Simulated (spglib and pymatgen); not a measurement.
```
CELL_PARAMETERS angstrom
     -1.87210     1.87210     9.92900
      1.87210    -1.87210     9.92900
      1.87210     1.87210    -9.92900
ATOMIC_POSITIONS crystal
  Sr 0.50000 0.50000 0.00000
  Gd 0.68173 0.68173 0.00000
  Gd 0.31827 0.31827 0.00000
  Al 0.09512 0.09512 0.00000
  Al 0.90488 0.90488 0.00000
  O  0.39554 0.89554 0.50000
  O  0.60446 0.10446 0.50000
  O  0.89554 0.39554 0.50000
  O  0.10446 0.60446 0.50000
  O  0.79616 0.79616 0.00000
  O  0.20384 0.20384 0.00000
  O  0.00000 0.00000 0.00000
```

Question: Compute the reciprocal basis b1, b2, b3 (a_i·b_j = 2π δ_ij).

Answer: rows in 1/Å:
```
0.0000  1.6781  0.3164
1.6781  0.0000  0.3164
1.6781  1.6781  0.0000
```

Zone volume 1.782 Å⁻³.

Question: How many irreducible k-points remain of a Γ-centred 12×12×12 mesh, with time reversal?

Answer: 163 of 1728.

Coordinates from mp-545404 of the Materials Project (computed, not measured). Analysis: spglib and pymatgen, 0.01 Å.
